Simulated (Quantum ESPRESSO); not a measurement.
# Quadrupole interaction in Sr₂MgH₆ (changed cell)

```yaml
crystal:
  lattice:
    - [5.42069, 0.00000, 0.00000]
    - [-2.71034, 4.69445, 0.00000]
    - [0.00000, 0.00000, 4.27224]
  atoms:
    - { symbol: Sr, position: [0.66667, 0.33333, 0.26309] }
    - { symbol: Sr, position: [0.33333, 0.66667, 0.73691] }
    - { symbol: Mg, position: [0.00000, 0.00000, 0.00000] }
    - { symbol: H, position: [0.82201, 0.64401, 0.76414] }
    - { symbol: H, position: [0.17799, 0.35599, 0.23586] }
    - { symbol: H, position: [0.35599, 0.17799, 0.76414] }
    - { symbol: H, position: [0.64401, 0.82201, 0.23586] }
    - { symbol: H, position: [0.82201, 0.17799, 0.76414] }
    - { symbol: H, position: [0.17799, 0.82201, 0.23586] }
```
The cell was made here from a computed Materials Project entry: strained by +2 % along the unique axis and by -1 % across it, atoms relaxed (PBE without dispersion, pw.x of a modified build of Quantum ESPRESSO, symmetry kept). The parent is Sr2MgH6 in P-3m1; whether this form has been observed was not checked. Stability against distortions was not tested.

Principal values are ordered |Vxx| ≤ |Vyy| ≤ |Vzz|, η = (Vxx − Vyy)/Vzz, and C_Q = eQVzz/h is given by its size. Cores are frozen. Against all-electron runs on small test molecules, this scheme's |Vzz| missed by −3 to +1 % on H. Sr, Mg had no test against all-electron runs. Static lattice: thermal averaging is not included.

Quadrupole moments taken as inputs (sizes, barn, from the tables of PySCF and pymatgen): ⁸⁷Sr 0.305, ²⁵Mg 0.199, ²H 0.00286.

Q: What do the calculations give at each independent site (field gradients by PBE PAW (JTH datasets; density from pw.x of Quantum ESPRESSO, gradients reconstructed from it by a script), 30 Ha, k-mesh 5×5×6 through Γ)?

A: 
```json
[
 {"site": "Sr (atoms 1, 2)", "site symmetry": "3m", "Vzz (a.u.)": "-0.254", "η_Q": "0.00", "∣C_Q∣ (MHz)": "18.2 (⁸⁷Sr)"},
 {"site": "Mg (atom 3)", "site symmetry": "-3m", "Vzz (a.u.)": "0.092", "η_Q": "0.00", "∣C_Q∣ (MHz)": "4.30 (²⁵Mg)"},
 {"site": "H (atoms 4, 5, 6, 7, 8, 9)", "site symmetry": "m", "Vzz (a.u.)": "0.030", "η_Q": "0.16", "∣C_Q∣ (MHz)": "0.020 (²H)"}
]
```
